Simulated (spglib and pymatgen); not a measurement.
An unreduced description of a crystal follows.

```cif
data_Ca2F8Pd2
_chemical_formula_sum 'Ca2 F8 Pd2'
_space_group_name_H-M_alt 'P 1'
_space_group_IT_number 1
_cell_length_a 6.55601
_cell_length_b 11.88242
_cell_length_c 10.50993
_cell_angle_alpha 27.811
_cell_angle_beta 143.278
_cell_angle_gamma 154.989
loop_
_space_group_symop_operation_xyz
  'x, y, z'
loop_
_atom_site_label
_atom_site_type_symbol
_atom_site_fract_x
_atom_site_fract_y
_atom_site_fract_z
_atom_site_occupancy
Ca1 Ca 0.48614 0.69812 0.95767 1
Ca2 Ca 0.48614 0.69812 0.45767 1
F1 F 0.13364 0.84562 0.02020 1
F2 F 0.83864 0.55062 0.39514 1
F3 F 0.13364 0.19812 0.89514 1
F4 F 0.83864 0.55062 0.66770 1
F5 F 0.13364 0.84562 0.74764 1
F6 F 0.13364 0.19812 0.16770 1
F7 F 0.83864 0.19812 0.52020 1
F8 F 0.83864 0.19812 0.24764 1
Pd1 Pd 0.48614 0.19812 0.70767 1
Pd2 Pd 0.48614 0.19812 0.20767 1
```

Task: Reduce this cell to its standard setting and name the space group.

Result: Tetragonal, point group 4/mmm, Pearson symbol tI24; the primitive cell holds 12 atoms. Sites, in one of the equivalent choices of origin:

Space group I4/mcm (No. 140); a = 5.544 Å, b = 5.544 Å, c = 10.510 Å, α = 90.00°, β = 90.00°, γ = 90.00°

```tsv
atom	site	symmetry	x	y	z
Ca	4a	422	0.0000	0.0000	0.2500
Pd	4d	m.mm	0.0000	0.5000	0.0000
F	16l	..m	0.1763	0.3237	0.1363
```

Coordinates from mp-8161 of the Materials Project (computed, not measured). (spglib and pymatgen; tolerance 0.01 Å.)
